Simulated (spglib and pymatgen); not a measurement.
Ca$_{3}$In: cubic, a = 8.0722 Å, b = 8.0722 Å, c = 8.0722 Å, α = 90.00°, β = 90.00°, γ = 90.00°.

Problem. Compute d for (112) and (121) and their interplanar angle.

Solution. d(112) = 3.295 Å, d(121) = 3.295 Å, angle between normals 33.6°; both lie in the zone [-3 1 1].

Problem. Compute d for (0 1 -1) and (301) and their interplanar angle.

Solution. d(0 1 -1) = 5.708 Å, d(301) = 2.553 Å, angle between normals 102.9°; both lie in the zone [1 -3 -3].

Problem. Give the spacings of the planes (-1 3 0) and (3 1 -1) and the angle between them.

Solution. d(-1 3 0) = 2.553 Å, d(3 1 -1) = 2.434 Å, angle between normals 90.0°; both lie in the zone [-3 -1 -10].

Coordinates from mp-20581 of the Materials Project (computed, not measured). By spglib and pymatgen, symprec 0.01 Å.
